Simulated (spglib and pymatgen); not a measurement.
An unreduced description of a crystal follows.

```
Cd(FeO2)2
1.0
   -6.13570     0.92940     8.71557
    3.74335     4.41564     6.54248
   -1.80295     5.31456     9.10915
Cd Fe O
2 4 8
Direct
  0.39644   0.91304   0.40111
  0.39644   0.66304   0.90111
  0.89644   0.78804   0.15111
  0.89644   0.78804   0.65111
  0.39644   0.78804   0.15111
  0.39644   0.28804   0.65111
  0.82772   0.48650   0.25419
  0.96516   0.62394   0.54803
  0.39644   0.08958   0.61675
  0.39644   0.05522   0.11675
  0.39644   0.48650   0.68547
  0.96516   0.08958   0.04803
  0.82772   0.95214   0.75419
  0.39644   0.52086   0.18547
```

### Question
Find the space group, the conventional cell and the occupied Wyckoff positions.

### Answer
Cubic, point group m-3m, Pearson symbol cF56, spinel structure; the primitive cell holds 14 atoms. Sites, in one of the equivalent choices of origin:

Space group Fd-3m, origin choice 1 (No. 227); a = b = c = 8.736 Å, α = β = γ = 90.00°

| atom | site | symmetry | x | y | z |
|---|---|---|---|---|---|
| Cd | 8b | -43m | 0.5000 | 0.5000 | 0.5000 |
| Fe | 16c | .-3m | 0.1250 | 0.1250 | 0.1250 |
| O | 32e | .3m | 0.3578 | 0.3578 | 0.3578 |

Coordinates from mp-21333 of the Materials Project (computed, not measured). Worked out with spglib and pymatgen to 0.01 Å.
